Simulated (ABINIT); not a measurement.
An input for ABINIT 10.8.3 (LiBr (Fm-3m)):

```
acell 3*1.0 Angstrom
rprim 
  0.000000000000 2.750650000000 2.750650000000
  2.750650000000 0.000000000000 2.750650000000
  2.750650000000 2.750650000000 0.000000000000
ntypat 2
znucl 3 35
natom 2
typat 1 2
xred 
  0.000000000000 0.000000000000 0.000000000000
  0.500000000000 0.500000000000 0.500000000000
pp_dirpath "pseudos"
pseudos "Li.upf, Br.upf"
ecut 33
ngkpt 4 4 4
nshiftk 1
shiftk 0 0 0
kptopt 1
chksymbreak 0
istwfk *1
occopt 1
irdwfk 1
optdriver 4
nband 55
gwcalctyp 10
ecutsigx 33
symsigma 1
nkptgw 8
kptgw 
  0.0000000000 0.0000000000 0.0000000000
  0.2500000000 0.0000000000 0.0000000000
  0.5000000000 0.0000000000 0.0000000000
  0.2500000000 0.2500000000 0.0000000000
  0.5000000000 0.2500000000 0.0000000000
  -0.2500000000 0.2500000000 0.0000000000
  0.5000000000 0.5000000000 0.0000000000
  -0.2500000000 0.5000000000 0.2500000000
bdgw 
  1 15
  1 15
  1 15
  1 15
  1 15
  1 15
  1 15
  1 15
ecuteps 4.8
irdscr 1
ppmodel 1
irdqps 1
indata_prefix "in"
outdata_prefix "out"
tmpdata_prefix "tmp"
```

```sh
OMP_NUM_THREADS=1 mpirun -n 4 abinit run.abi > log
```

How long will it take on 4 MPI ranks of AMD EPYC 7571, shared host, and how much memory?

It took 80 s; on shared hardware allow 40 s to 2.7 min. Peak host memory was 1.1 GiB.

[Paths, hosts, dates, memory and timing lines, banners, echoed tables and standing remarks are left out of the program output.]

[Logs are printed without paths, hosts, clocks, repeated set-up lines and the standing remarks that a program may print on its own settings, such as how far it seeks lower states.]

[Runs of the session that timed out or met a known fault of the program may be left out.]

[Hosts, paths, dates, database ids (printed as entryN), source tags and the programs' standing remarks are cut or masked in the printed files.]

[G0W0 gaps are taken among the corrected bands and points alone; a level outside them can change the order at an edge.]

[Where the unnamed code stands beside ABINIT at settings called matched, ABINIT's density can come from a denser mesh and the files from another edition; pairs whose starting gaps differed by over 0.03 eV were left out, so agreement reads better than it is.]
